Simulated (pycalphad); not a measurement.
Computed with pycalphad from the COST 507 light-alloy database (1999), at 1 atm. These are 1990s assessments: newer ones move some temperatures and phases. Phase fractions are per mole of atoms.

Task: Give the equilibrium state of Mg-2.685Cu-5.167Zn (wt.%) at 327 °C.

Result: 
```
T = 600.00 K, P = 101325 Pa, N = 1 mol of atoms
G = -23603 J/mol, H = 7397 J/mol, S = 51.67 J/(mol K)  (SER reference)
chemical potentials (J/mol): Mg -22688, Cu -54384, Zn -51024
phase             fraction      x(Mg)      x(Cu)      x(Zn)
HCP_A3              0.9620     0.9940   2.63e-05     0.0059
LAVES_C15           0.0380     0.3347     0.2838     0.3814
```

Task: Give the equilibrium state of Mg-2.685Cu-5.167Zn (wt.%) at 502 °C.

Result: 
```
T = 775.00 K, P = 101325 Pa, N = 1 mol of atoms
G = -33402 J/mol, H = 13734 J/mol, S = 60.82 J/(mol K)  (SER reference)
chemical potentials (J/mol): Mg -32331, Cu -67125, Zn -66728
phase             fraction      x(Mg)      x(Cu)      x(Zn)
HCP_A3              0.8554     0.9925   0.000191     0.0073
LIQUID              0.1446     0.8301     0.0736     0.0963
```

Database names, with the compositions (at.%) that they take in these runs: LAVES_C15: Zn 36-43 Mg 33 Cu 24-30. HCP_A3 is hcp.
